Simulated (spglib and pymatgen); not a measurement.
Total pair distribution g(r) of the ideal crystal, all pairs weighted alike, broadened by a Gaussian of σ = 0.08 Å:

(r (Å), g(r)): (0.9, 0.00); (1.0, 0.04); (1.1, 0.63); (1.2, 2.02); (1.3, 1.38); (1.4, 0.20); (1.5, 0.01); (1.6, 0.00); (1.7, 0.00); (1.8, 0.00); (1.9, 0.00); (2.0, 0.03); (2.1, 0.49); (2.2, 2.07); (2.3, 2.04); (2.4, 0.80); (2.5, 1.23); (2.6, 1.60); (2.7, 1.02); (2.8, 0.67); (2.9, 0.97); (3.0, 0.93); (3.1, 0.20); (3.2, 0.03); (3.3, 0.31); (3.4, 0.83); (3.5, 0.62); (3.6, 1.02); (3.7, 2.47); (3.8, 2.32); (3.9, 2.05); (4.0, 1.19); (4.1, 0.21); (4.2, 0.46); (4.3, 1.66); (4.4, 2.45); (4.5, 1.77); (4.6, 0.86); (4.7, 0.67); (4.8, 0.83); (4.9, 0.64); (5.0, 0.71); (5.1, 0.55); (5.2, 0.30); (5.3, 0.40); (5.4, 0.67); (5.5, 0.32); (5.6, 0.40); (5.7, 1.18); (5.8, 1.43); (5.9, 1.40); (6.0, 1.23)

Problem. Pick the candidate that matches the pair distribution.
(A) CsCNO, Ima2 (No. 46), a = 8.0917 Å, b = 6.6672 Å, c = 6.6852 Å, α = β = γ = 90.00°
(B) Dy2C(NO)2, P-3m1 (No. 164), a = b = 3.7369 Å, c = 8.2014 Å, α = β = 90.00°, γ = 120.00°
(C) RbCNO, Ima2 (No. 46), a = 7.5322 Å, b = 6.3857 Å, c = 6.4116 Å, α = β = γ = 90.00°

Solution. B, Dy2C(NO)2, P-3m1 (No. 164), a = b = 3.7369 Å, c = 8.2014 Å, α = β = 90.00°, γ = 120.00°

Other candidates: RbCNO, DFT-relaxed, Materials Project mp-1219568; CsCNO, DFT-relaxed, Materials Project mp-1225916.

Structure: Materials Project mp-13038, relaxed with DFT. Analysis: spglib and pymatgen, 0.01 Å.
